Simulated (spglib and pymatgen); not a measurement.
Space group P6₃/mmc (No. 194); a = 3.0716 Å, b = 3.0716 Å, c = 18.6240 Å, α = 90.00°, β = 90.00°, γ = 120.00°

```csv
atom,site,symmetry,x,y,z
Ti,4f,3m.,0.6667,0.3333,0.1274
Ti,2a,-3m.,0.0000,0.0000,0.0000
Al,2b,-6m2,0.0000,0.0000,0.2500
C,4f,3m.,0.3333,0.6667,0.0695
```

### Question
Which lines does a powder of this crystal give with neutron radiation (λ = 1.5401 Å)?

### Answer
Simulated powder pattern, neutron, λ = 1.5401 Å (kinematic, ideal powder, no thermal factors, coherent scattering alone; the 30 strongest lines at most, above 1 %, up to 2θ = 90°):

```tsv
2θ (°)	d (Å)	I/Imax (%)	hkl
9.49	9.312	3.5	(0002)
19.04	4.656	5.3	(0004)
28.73	3.104	42	(0006)
33.65	2.660	2.6	(1 0 -1 0)
34.01	2.633	42	(1 0 -1 1)
35.04	2.558	60	(1 0 -1 2)
36.71	2.445	100	(1 0 -1 3)
38.63	2.328	25	(0008)
41.68	2.165	8.4	(1 0 -1 5)
48.33	1.881	2.0	(1 0 -1 7)
48.85	1.862	4.7	(0 0 0 10)
52.15	1.752	22	(1 0 -1 8)
56.26	1.633	2.4	(1 0 -1 9)
59.49	1.552	5.8	(0 0 0 12)
60.19	1.536	3.9	(1 1 -2 0)
60.63	1.526	4.9	(1 0 -1 10)
63.74	1.458	3.6	(1 1 -2 4)
65.25	1.428	11	(1 0 -1 11)
68.03	1.377	57	(1 1 -2 6)
70.12	1.341	6.8	(1 0 -1 12)
70.96	1.327	13	(2 0 -2 1)
71.58	1.317	19	(2 0 -2 2)
72.61	1.301	33	(2 0 -2 3)
73.84	1.282	53	(1 1 -2 8)
75.25	1.261	19	(1 0 -1 13)
75.87	1.253	3.3	(2 0 -2 5)
80.66	1.190	21	(1 0 -1 14)
81.07	1.185	14	(1 1 -2 10)
83.64	1.155	12	(2 0 -2 8)
89.72	1.092	21	(1 1 -2 12)
```

The structure is the DFT-relaxed one (GGA, GGA+U or r2SCAN) of Materials Project entry mp-3747. (spglib and pymatgen; tolerance 0.01 Å.)
